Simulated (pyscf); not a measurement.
PySCF, gas phase, ωB97X-D3(BJ)/def2-SVP geometries.

Question: PBE/def2-TZVP puts the barrier of HO–Al(OH)–OH (SMILES [OH][Al]([OH])[OH]) + H₂C=CH–CH₃ (SMILES C=CC) → H₃C–CH(CH₃)–O–Al(OH)–OH (SMILES CC(C)[O][Al]([OH])[OH]) (addition across a multiple bond or ene-type step; singlet surface; H–O broken, C–O, C–H formed) at 1.85 eV and the reaction energy at -0.64 eV, from the separated reactants. What do r²SCAN/def2-TZVP, B3LYP-D3(BJ)/def2-TZVP, ωB97M-D3(BJ)/def2-TZVP give on the same structures?

Answer: r²SCAN: ΔE‡ = 1.94 eV, ΔE = -0.76 eV; B3LYP-D3(BJ): ΔE‡ = 2.09 eV, ΔE = -0.68 eV; ωB97M-D3(BJ): ΔE‡ = 2.17 eV, ΔE = -0.72 eV. PBE's barrier lies under all of them, by 0.09 to 0.32 eV. Its reaction energy lies over all of them, by 0.04 to 0.12 eV. Low barriers are usual for a GGA, whose delocalisation error favours stretched bonds. On the reactant side the descent ends in a complex (not fully relaxed), 0.18 eV under the separated species and 2.36 eV under the saddle at ωB97X-D3(BJ)/def2-TZVP. This is the saddle that the search found; another between the same sides may lie lower.
